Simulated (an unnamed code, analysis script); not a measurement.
Computed results, one entry a study.

**NbCrP: which texture of moments is lowest**

The structure is orthorhombic, space group Pnma (No. 62). Conventional cell: a = 6.288 Å, b = 3.536 Å, c = 7.421 Å, α = 90.00°, β = 90.00°, γ = 90.00°. Nearest to Nb lie 5 P at 2.61 to 2.71 Å and 4 Cr at 2.83 to 2.86 Å. Cr has 4 P at 2.33 to 2.42 Å and 2 Cr at 2.69 Å and 4 Nb at 2.83 to 2.86 Å nearest. P has 4 Cr at 2.33 to 2.42 Å and 5 Nb at 2.61 to 2.71 Å nearest. Farther neighbours are not listed.

```xyz
12
Lattice="0.0000 -3.5361 0.0000 -6.2885 0.0000 0.0000 0.0000 0.0000 -7.4214" Properties=species:S:1:pos:R:3 pbc="T T T"
Nb   -2.9552   -2.6521   -1.2861
Nb   -6.0995   -2.6521   -2.4246
Nb   -0.1890   -0.8840   -4.9968
Nb   -3.3332   -0.8840   -6.1353
Cr   -4.0433   -0.8840   -3.2490
Cr   -5.3893   -2.6521   -6.9597
Cr   -0.8991   -0.8840   -0.4617
Cr   -2.2451   -2.6521   -4.1723
P    -4.5912   -2.6521   -4.6712
P    -1.4469   -2.6521   -6.4609
P    -1.6973   -0.8840   -2.7502
P    -4.8415   -0.8840   -0.9605
```

- method: PBE, PAW set soft_1; spinors, patterns of moment directions started one by one (and 2 further levels or steps)
- program: the unnamed code and analysis script 1
- settings of one run: cutoff 420 eV, 11×6×5 k-mesh, Fermi-Dirac occupations, smearing width 0.05 eV, patterns started 6
- notes: Without spin–orbit coupling only the angles between moments count. Only the listed patterns were tried. In doubt: the program’s search for lower states was switched off, so a lower magnetic state than those reached may exist.
- lowest state found: ferromagnetic
- mean cosine between nearest magnetic neighbours there: 1.0
- net moment of the lowest state: 5.74 μB a cell
- mean moment in the lowest state: 1.27 μB

The lowest state found is ferromagnetic, reached from the start «ferro», 28.3 meV a magnetic atom under the next one (coplanar compensated). 2 of the 5 converged starts end within 0.1 meV of the lowest.

Wall times in the study that this comes from, which may hold more runs than are used here (unnamed code, NbCrP, 12 atoms, cutoff 420 eV), on shared hosts:

| run | level | k-mesh | hardware | runs | wall time |
| --- | --- | --- | --- | --- | --- |
| SCF | PBE, spin-polarised | 6×4×4 | 2 threads of Intel Xeon at 2.70GHz | 1 | 95 s |
| SCF, from a saved state | PBE, spin-polarised | 11×6×5 | 4 threads of Intel Xeon at 2.70GHz | 1 | 34 s |
| SCF | PBE, noncollinear | 11×6×5 | 2 threads of Intel Xeon at 2.70GHz | 5 | 6 to 35 min each |

Each time is that of one step. Some steps read the files of earlier runs, which need not all be listed here.

[Logs and program files are shortened in this print: banners, set-up blocks, solver, clock and traceback lines can be left out without a mark of their own.]

[Logs are printed without paths, hosts, clocks, repeated set-up lines and the standing remarks that a program may print on its own settings, such as how far it seeks lower states.]

[Hosts, paths, dates, database ids (printed as entryN), source tags and the programs' standing remarks are cut or masked in the printed files.]
